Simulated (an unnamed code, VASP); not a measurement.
**Sn2SeS3 (1T-SnS2 under 1T-SnSSe, AB) in two plane-wave programs**

Wanted: the spread between two codes on one cell, functional and k mesh. Of the first pair: The structure shown is the start of the unnamed-code relaxation below; VASP solves that cell, so the two are compared at the walk's first step.

Program: the unnamed code. Level of theory: plane waves, with VASP 6.6.1 beside it; PBE with D3(BJ). Results are calculated unless marked as measured.

### Step 1. The starting structure

The cell holds 6 atoms: 3 S, 2 Sn and 1 Se. Cell: a = 3.743 Å, b = 3.742 Å, c = 44.813 Å, α = 90.0°, β = 90.0°, γ = 120.0°. Vacuum lies along c.

### Step 2. The unnamed code: relaxation, PBE with D3(BJ)

The unnamed code runs on its default PAW (the set named soft_2) files.

The two programs are compared at the cell with which this relaxation starts, whose forces are those of its first step.

Input file input.yaml:

```yaml
crystal:
  lattice:
    - [3.7425, 0.0, 0.0]
    - [-1.87125, 3.2411000737, 0.0]
    - [0.0, 0.0, 44.8130378643]
  atoms:
    - { symbol: S, position: [0.6666666667, 0.3333333333, 0.4228680068] }
    - { symbol: Sn, position: [0.0, 0.0, 0.4431206713] }
    - { symbol: S, position: [0.3333333333, 0.6666666667, 0.4633733358] }
    - { symbol: Se, position: [0.0, 0.0, 0.5314338857] }
    - { symbol: Sn, position: [0.3333333333, 0.6666666667, 0.5571729091] }
    - { symbol: S, position: [0.6666666667, 0.3333333333, 0.5771319932] }
  periodic: [true, true, false]
kpoints:
  mp_grid: { grid: [12, 12, 1] }
hamiltonian:
  xc: pbe
  dispersion: d3bj
scf:
  occupations: { method: fermi_dirac, width: 0.05 }
  convergence: { dr2_threshold: 1.0e-09 }
relax:
  f_tol: 0.004
  max_steps: 90
  cell: {}
output:
  write_potential: true
  write_density: true
  volumetric_format: npy
```

Launch:

```console
> dft run input.yaml --threads 2 --pin off --max-ram 3072MiB --backend cpu --events-out ev --progress --plain --runs-dir out
```

Numbers of over 12 decimals in the logs are rounded to 6 here.

The program printed:

```text
Warning: relax.cell: scf.convergence.dr2_threshold = 1e-9 eV is looser than the 2.09752916473e-10 eV advised for a relaxation that steers and ends on the stress (1e-10 eV for each atom of the cell: 6, times the square of relax.cell.stress_2d_tol = 0.05 N/m over 16.9 Å (the atoms' height at the walk's start and 5 Å past either face), 2.956e-2 GPa, over a crystal's default 0.05). What an SCF threshold leaves in a stress goes as its square root, and in the free energy as the threshold itself, and one threshold admits the most on a small cell: [figures from the program's tests cut] Set scf.convergence.dr2_threshold to 2.09752916473e-10 eV or tighter. [rest of the remark cut]
Engine: dft, aarch64-unknown-linux-gnu
Pseudopotentials: kind: paw
Pseudopotential: S, paw, valence charge 6, recommended cutoff 420 eV (normal), S.paw
Pseudopotential: Sn, paw, valence charge 14, recommended cutoff 420 eV (normal), Sn.paw
Pseudopotential: Se, paw, valence charge 16, recommended cutoff 420 eV (normal), Se.paw
Functional definition: PBE
  parameter kappa = 0.804
  parameter beta = 0.066725
  exchange = pbe_x(kappa = kappa, mu = beta*pi^2/3)
  correlation = pbe_c(beta = beta)
Crystal: 6 atoms, lattice volume = 543.574 Å³
Basis set: ecut = 420 eV, 10649 PW (Γ), exchange–correlation on 54×54×600 points (8 copies of the dense FFT grid, shifted against one another)
Bands: 38, of which v1, the nominal top of the filled ones, is band 31 counted from 1 (30 counted from 0)
Symmetry: 6 space group operations
Space group: P3m1 (ITA 156), of the structure as read, at distance tolerance 8.2e-5 Å
k-points: 19 of 144 (time reversal used)
Non-local potential: S, projectors of the file, l = 0: 2, l = 1: 2, l = 2: 2
Non-local potential: Sn, projectors of the file, l = 0: 2, l = 1: 2, l = 2: 2, l = 3: 2
Non-local potential: Se, projectors of the file, l = 0: 2, l = 1: 2, l = 2: 3, l = 3: 1
PAW form: soft (Blöchl's): semilocal exchange-correlation on the pseudo side does not see the compensation charge
PAW one-centre angular grid: S, 110 points (default); XC on 64 Gauss nodes
PAW one-centre angular grid: Sn, 590 points (default); XC on 64 Gauss nodes
PAW one-centre angular grid: Se, 590 points (default); XC on 64 Gauss nodes
Initial density: superposition of atomic densities (neutral atoms: chi_scale 0, normalization atom), corrected by the library's trained network
Initial wavefunctions: pseudopotential atomic-orbital guess
Functional: x = pbe(κ = 0.804, μ = 0.219515), c = pbe(β = 0.066725)
SCF iter   1: F=—  HF=-20221.477560 eV  |F-HF|=—  |Δ(HF+E_count)|=         —  Δρ=2.18e-3  dr2=6.33e-2  ethr=1.77e-3  ⟨swp⟩=19.4  Hψ=6022  notcnv=0  defer=6
preconditioner: auto → Resta (q_TF=auto, 1.900 Å⁻¹)  ε∞=1.5  [insulator: Δε(μ)=1.224 eV  Ē_g=16.640 eV  σ=0.050 eV  W_gap=1.00  n_scr=26 (ndim 8)  ℏωp=11.5 eV  f_vac=0.761  D(μ)=0.00/eV (n_scr^D=0)  ε∞_Penn≈1.5  vacuum switching on, ρ_ref=2.0e-2 e/Å³]
SCF iter   2: F=—  HF=-20221.468539 eV  |F-HF|=—  |Δ(HF+E_count)|=   9.02e-3  Δρ=1.18e-3  dr2=5.78e-2  ethr=1.02e-4  ⟨swp⟩=4.4  Hψ=1870  notcnv=0  defer=47
SCF iter   3: F=—  HF=-20221.460728 eV  |F-HF|=—  |Δ(HF+E_count)|=   7.81e-3  Δρ=5.44e-4  dr2=4.90e-3  ethr=9.33e-5  ⟨swp⟩=3.9  Hψ=1109  notcnv=0  defer=45
SCF iter   4: F=—  HF=-20221.460666 eV  |F-HF|=—  |Δ(HF+E_count)|=   6.24e-5  Δρ=2.66e-4  dr2=6.84e-4  ethr=7.91e-6  ⟨swp⟩=3.4  Hψ=1441  notcnv=0  defer=44
SCF iter   5: F=—  HF=-20221.460874 eV  |F-HF|=—  |Δ(HF+E_count)|=   2.08e-4  Δρ=1.33e-4  dr2=2.13e-4  ethr=1.10e-6  ⟨swp⟩=3.4  Hψ=1409  notcnv=0  defer=43
SCF iter   6: F=—  HF=-20221.460998 eV  |F-HF|=—  |Δ(HF+E_count)|=   1.23e-4  Δρ=4.40e-5  dr2=1.78e-5  ethr=3.44e-7  ⟨swp⟩=3.5  Hψ=1386  notcnv=0  defer=43
SCF iter   7: F=—  HF=-20221.461006 eV  |F-HF|=—  |Δ(HF+E_count)|=   8.57e-6  Δρ=1.92e-5  dr2=1.46e-6  ethr=2.87e-8  ⟨swp⟩=3.3  Hψ=1475  notcnv=0  defer=43
SCF iter   8: F=—  HF=-20221.460983 eV  |F-HF|=—  |Δ(HF+E_count)|=   2.29e-5  Δρ=4.22e-6  dr2=8.93e-8  ethr=2.35e-9  ⟨swp⟩=3.3  Hψ=1612  notcnv=0  defer=43
SCF iter   9: F=—  HF=-20221.460983 eV  |F-HF|=—  |Δ(HF+E_count)|=   5.55e-8  Δρ=1.10e-6  dr2=9.52e-9  ethr=1.44e-10  ⟨swp⟩=3.5  Hψ=1554  notcnv=0  defer=43
SCF iter  10: F=-20221.460983 eV  HF=-20221.460983 eV  |F-HF|=3.86e-9  |Δ(HF+E_count)|=   1.38e-8  Δρ=3.09e-7  dr2=6.34e-10  ethr=1.61e-12  ⟨swp⟩=11.1  Hψ=6723  notcnv=0
SCF 1 converged in 10 iterations: F = -20221.460983 eV  dr2 = 6.34e-10
[...]
SCF 9 converged in 9 iterations: F = -20227.482063 eV  dr2 = 8.22e-11
relax step   9: F+E_penalty+E_count = -20227.48206333 eV  Δ(F+E_penalty+E_count) = -7.631e-6 eV  max|allowed force component| = 1.536e-3 eV/Å  Δτ_max = 0.0036 Å  P = +0.003 N/m  Ω = 533.515 Å³  energy of the carried Pulay correction = +1.359e-3 eV  fix = [c, alpha, beta]  reactions: c +0.000 N/m  (9 SCF iters, accepted)
Basis set: ecut = 420 eV, 10469 PW (Γ), exchange–correlation on 50×50×600 points (8 copies of the dense FFT grid, shifted against one another)
Initial wavefunctions: pseudopotential atomic-orbital guess (no wavefunctions were taken with the density)
iter 1 solved again at ethr=3.99e-7 eV; its pass at ethr=3.10e-3 eV (dr2=2.48e-4 eV) is discarded
SCF iter   1: F=—  HF=-20227.481441 eV  |F-HF|=—  |Δ(HF+E_count)|=         —  Δρ=9.07e-6  dr2=6.03e-8  ethr=3.99e-7  ⟨swp⟩=5.2  Hψ=7947  notcnv=0
eigensolver tolerance schedule: the retry pair's looser diagonalisation over-reported the residual by 4103.30 of it (diagonalisation noise at 1.12 of the residual, at the tolerance the schedule requests for it); recorded, not acted on — ethr = c·dr2/N_el stays at c = 1.0e-1
SCF iter   2: F=—  HF=-20227.481435 eV  |F-HF|=—  |Δ(HF+E_count)|=   6.33e-6  Δρ=4.68e-6  dr2=2.05e-8  ethr=9.73e-11  ⟨swp⟩=5.7  Hψ=2646  notcnv=0
SCF iter   3: F=—  HF=-20227.481435 eV  |F-HF|=—  |Δ(HF+E_count)|=   7.14e-8  Δρ=1.86e-6  dr2=1.52e-7  ethr=3.31e-11  ⟨swp⟩=2.7  Hψ=1314  notcnv=0  recentre
SCF iter   4: F=—  HF=-20227.481435 eV  |F-HF|=—  |Δ(HF+E_count)|=   1.42e-8  Δρ=8.13e-7  dr2=1.37e-8  ethr=3.31e-11  ⟨swp⟩=3.8  Hψ=1601  notcnv=0
SCF iter   5: F=-20227.481435 eV  HF=-20227.481435 eV  |F-HF|=9.09e-11  |Δ(HF+E_count)|=   1.12e-9  Δρ=3.87e-7  dr2=6.48e-10  ethr=1.61e-12  ⟨swp⟩=15.8  Hψ=6390  notcnv=0
SCF 10 converged in 5 iterations: F = -20227.481435 eV  dr2 = 6.48e-10
relax step  10: F+E_penalty+E_count = -20227.48143520 eV  Δ(F+E_penalty+E_count) = +6.281e-4 eV  max|allowed force component| = 1.564e-3 eV/Å  Δτ_max = 0.0000 Å  P = -0.049 N/m  Ω = 533.515 Å³  fix = [c, alpha, beta]  reactions: c -0.000 N/m  stress off target by 4.89e-2 N/m on what of the cell is left free  SCF on the basis re-selected at this cell (its energy is not comparable with the rows above)  (5 SCF iters)
basis re-selected at this cell: Δ(F+E_penalty+E_count) = +6.281e-4 eV, ΔP = -0.052 N/m vs the last step (what re-selecting the basis moved, of the pressure what is left beyond the Pulay correction that the steps carried, after the strain that the cell walked since its last selection, with what the two solves' SCF thresholds leave and, on support functions, any second-order correction that the steps lacked; it is no measure of the basis error at this ecutwfc). The dense FFT grid was sized anew with the basis: this SCF ran on 25×25×300 points, the steps before it on 27×27×300, so part of this shift can come from that change (see relax.cell in the input reference). [rest of the remark cut]
WARN: The output density's exchange-correlation potential varies sharply where the density is thin. Do not read a vacuum level from v_tot or v_xc, or from such a field of the output density. On a cell that repeats whose density bears no net charge and no dipole along the vacuum's axis use v_es (v_loc + v_h of the components); under efield.dipole_correction with no amplitude use v_es + v_field, which holds any externa [...]
SCF converged after 5 iterations
Free energy (F): -20227.481435 eV
Harris-Foulkes:  -20227.481435 eV  (|F-HF|=9.09e-11)
Internal energy: -20227.481244 eV  (E = F + TS)
E sigma→0 (E₀):  -20227.481340 eV
Entropy (-TS):   -0.000191 eV (-0.032 meV/atom)
Fermi energy:    -5.796500 eV
--- Per-component energies (eV) ---
  E_band       = -1443.855813
  E_kinetic    = 812.346709
  E_local      = -230840.009181  (includes V_loc(G=0)·N_el)
  E_nonlocal   = -570.929333
  E_hartree    = 115113.751065
  E_xc         = -1156.512040
  E_vxc        = -548.133963  (∫ρ·V_xc dr)
  E_paw        = -11996.587909  (= ΣΔE_a)
  E_vpaw       = -524.634317  (= ΣTr[D̂ρ^β])
  E_aug_tail   = -0.000604  (compensation charges beyond the density's cutoff)
  E_ewald      = 108412.151307
  E_disp       = -1.691259  (pairwise vdW)
  E_smearing   = -0.000191  (= −TS)
  E_closure    = -0.000000  (closes the sum)
  Σ components = -20227.481435   (vs F -20227.481435, Δ=0.00e0)
--- Forces (eV/Å), atoms counted from 1 ---
  atom   1  S      0.00000000     0.00000000    -0.00014508
  atom   2  Sn    -0.00000000     0.00000000    -0.00029513
  atom   3  S      0.00000000     0.00000000    -0.00093960
  atom   4  Se    -0.00000000     0.00000000     0.00001242
  atom   5  Sn    -0.00000000     0.00000000     0.00156317
  atom   6  S      0.00000000     0.00000000    -0.00019920
  max |Σ_I F_I| component: 3.42e-6 eV/Å
--- 2D stress c σ (N/m, compression-positive) ---
       -0.048922      -0.000000      -0.000000
       -0.000000      -0.048922       0.000000
       -0.000000       0.000000      -0.000000
  P = ½ c Tr σ = -0.0489 N/m
--- Band table (eV; the first three rows and the last of 19) ---
  k-point 0: bands = [... 27 lower, -7.0290, -7.0290, -6.0907, -6.0907, -4.7683, -3.9485, -3.2321, -2.6577, ... 3 higher]
  k-point 1: bands = [... 27 lower, -7.0555, -7.0540, -6.5182, -6.1097, -4.4084, -3.7478, -2.8485, -2.2446, ... 3 higher]
  k-point 2: bands = [... 27 lower, -7.4416, -7.0258, -6.8622, -6.1885, -4.1388, -3.6821, -2.3873, -1.8767, ... 3 higher]
  k-point 18: bands = [... 27 lower, -7.5961, -7.5877, -7.2172, -7.1547, -4.2622, -4.1237, -1.2587, -0.7690, ... 3 higher]
  the weakly bound empty levels are not read free of the cell's end (no_gap_told)
--- Relaxed structure (9 steps of the walk, 9 accepted, 1 SCFs on fresh bases) ---
  F+E_penalty+E_count = -20227.48143520 eV   max|allowed force component| = 1.564e-3 eV/Å   (the final SCF, on the basis selected at the relaxed cell)
  cell:  # Å, volume = 533.5153 Å³
    - [3.707711, -1.2874335367025847e-18, 0]
    - [-1.853856, 3.210972, 0]
    - [0, 0, 44.8130378643]
  atoms:
    - { symbol: S, position: [0.666667, 0.333333, 0.398732] }
    - { symbol: Sn, position: [-1.5484941905979583e-17, 0, 0.431473] }
    - { symbol: S, position: [0.333333, 0.666667, 0.464196] }
    - { symbol: Se, position: [3.444877243707097e-19, 0, 0.531693] }
    - { symbol: Sn, position: [0.333333, 0.666667, 0.568057] }
    - { symbol: S, position: [0.666667, 0.333333, 0.600950] }
```

Elapsed: 7.4 min, on 2 threads of Arm Neoverse N1, shared host; peak memory 0.85 GiB.

### Step 3. VASP: single point, PBE with D3(BJ), start cell, pair 1

The same cell, functional, mesh and smearing now go to VASP, with its own data sets.

Lines of VASP's logs that name or quote its potential files are left out.

Input file INCAR:

```
SYSTEM = Sn2SeS3
PREC = Accurate
ENCUT = 400
EDIFF = 1E-06
NELM = 120
ISMEAR = -1
SIGMA = 0.05
LREAL = .FALSE.
ALGO = Normal
GGA = PE
IVDW = 12
NBANDS = 32
LORBIT = 11
LWAVE = .FALSE.
LCHARG = .FALSE.
ISIF = 2
LDIPOL = .TRUE.
IDIPOL = 3
DIPOL = 0.5 0.5 0.499
LVHAR = .TRUE.
LASPH = .TRUE.
GGA_COMPAT = .FALSE.
EFERMI = MIDGAP
NELMDL = -8
KPAR = 2
```

Input file POSCAR:

```
Sn2SeS3
1.0
    3.7425000000      0.0000000000      0.0000000000
   -1.8712500000      3.2411000000      0.0000000000
    0.0000000000      0.0000000000     44.8130380000
S Sn Se
3 2 1
Direct
    0.6666667181      0.3333334362      0.4228680055
    0.3333332819      0.6666665638      0.4633733379
    0.6666667181      0.3333334362      0.5771319945
    0.0000000000      0.0000000000      0.4431206606
    0.3333332819      0.6666665638      0.5571729147
    0.0000000000      0.0000000000      0.5314338876
```

Input file KPOINTS:

```
Automatic mesh
0
Gamma
12 12 1
0 0 0
```

The projector-augmented-wave data sets are S, Sn_d and Se (PBE family, release 64).

Launch:

```console
> mpirun -np 2 vasp_std
```

The program printed:

```text
[banner, memory and clock lines left out]
running    2 mpi-ranks, on    1 nodes
 distrk:  each k-point on    1 cores,    2 groups
 distr:  one band on    1 cores,    1 groups

 POSCAR found type information on POSCAR S SnSe
 POSCAR found :  3 types and       6 ions
 LDA part: xc-table for (Slater+PW92), standard interpolation
 POSCAR, INCAR and KPOINTS ok, starting setup
 FFT: planning ... GRIDC
 FFT: planning ... GRID_SOFT
 FFT: planning ... GRID
 WAVECAR not read
 entering main loop
       N       E                     dE             d eps       ncg     rms          rms(c)
DAV:   1     0.411371672271E+03    0.41137E+03   -0.19899E+04  1544   0.109E+03
DAV:   2     0.336409459914E+02   -0.37773E+03   -0.37126E+03  1648   0.271E+02
DAV:   3    -0.186598132092E+02   -0.52301E+02   -0.52009E+02  1448   0.127E+02
DAV:   4    -0.208482724849E+02   -0.21885E+01   -0.21770E+01  1648   0.296E+01
DAV:   5    -0.209100247653E+02   -0.61752E-01   -0.61726E-01  1800   0.442E+00
DAV:   6    -0.209113216132E+02   -0.12968E-02   -0.12968E-02  1840   0.636E-01
DAV:   7    -0.209113465242E+02   -0.24911E-04   -0.24910E-04  1888   0.892E-02
DAV:   8    -0.209113470626E+02   -0.53837E-06   -0.53834E-06  1576   0.126E-02    0.183E+01
DAV:   9    -0.195586194794E+02    0.13527E+01   -0.23318E+00  1728   0.159E+01    0.118E+01
DAV:  10    -0.194545424489E+02    0.10408E+00   -0.20244E+00  1912   0.909E+00    0.207E+00
DAV:  11    -0.193881019362E+02    0.66441E-01   -0.47869E-01  1600   0.661E+00    0.103E+00
DAV:  12    -0.193898967321E+02   -0.17948E-02   -0.22387E-02  1624   0.109E+00    0.452E-01
DAV:  13    -0.193896893798E+02    0.20735E-03   -0.18736E-03  1824   0.480E-01    0.354E-01
DAV:  14    -0.193897623420E+02   -0.72962E-04   -0.71605E-04  1544   0.158E-01    0.150E-01
[...]
DAV:  21    -0.193900116148E+02   -0.10660E-04   -0.60203E-07  1064   0.593E-03    0.260E-03
DAV:  22    -0.193900476931E+02   -0.36078E-04   -0.20080E-06  1104   0.599E-03    0.702E-03
DAV:  23    -0.193900587126E+02   -0.11020E-04   -0.88298E-07  1072   0.417E-03    0.433E-03
DAV:  24    -0.193900660172E+02   -0.73046E-05   -0.17861E-07  1048   0.271E-03    0.110E-03
DAV:  25    -0.193900731301E+02   -0.71128E-05   -0.17546E-07  1000   0.147E-03    0.611E-04
DAV:  26    -0.193900770267E+02   -0.38966E-05   -0.38879E-08  1040   0.134E-03    0.315E-04
DAV:  27    -0.193900806780E+02   -0.36514E-05   -0.72775E-08   952   0.785E-04    0.349E-04
DAV:  28    -0.193900812191E+02   -0.54105E-06   -0.12926E-08  1032   0.507E-04
   1 F= -.21294831E+02 E0= -.21294830E+02  d E =-.367720E-06
```

(Part 1 of 2 ends here.)

[Lines on the potential files, build, host, timing and source positions are cut from VASP's logs without a mark.]

[Logs are printed without paths, hosts, clocks, repeated set-up lines and the standing remarks that a program may print on its own settings, such as how far it seeks lower states.]

[Hosts, paths, dates, database ids (printed as entryN), source tags and the programs' standing remarks are cut or masked in the printed files.]

[VASP runs that did not converge can be left out without a line of their own.]
